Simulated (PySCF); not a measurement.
Gas-phase reaction: 4 AlF2OH + 2 FO ⇌ Al2O2 + Al2F6 + 4 HOF

Energies from PySCF, thermal terms from the rigid-rotor harmonic-oscillator model, ideal gas at 1 bar. † marks an energy on the PBE0/def2-TZVP geometry and frequencies; other levels use their own. MP2 freezes the core. 6-31G* has spherical d functions here. Open shells (unrestricted): FO (multiplicity 2); the rest are closed-shell singlets. Spin-orbit splitting is ignored; it lowers the true energy and changes the entropy of FO. B3LYP is the form with VWN-RPA correlation. AlF2OH: computed as isolated molecules; such fragments, hydroxides, amides, oligomers or adducts are transient or little studied in the gas. MP2 isn't extrapolated to the basis-set limit. Strong static correlation: Al2O2.

LDA/def2-TZVP† gives ΔH°(298 K) = 841 kJ.

Problem. What do MP2/def2-SVP†, ωB97M-V/def2-TZVP†, B3LYP/6-31G* give?

Solution. MP2/def2-SVP†: 939 kJ; ωB97M-V/def2-TZVP†: 1014 kJ; B3LYP/6-31G*: 889 kJ. For scale, ΔH°(298 K) is 841 kJ at this level, 1014 kJ at ωB97M-V/def2-TZVP†, and runs from 726 to 1380 kJ over the 18 levels computed.
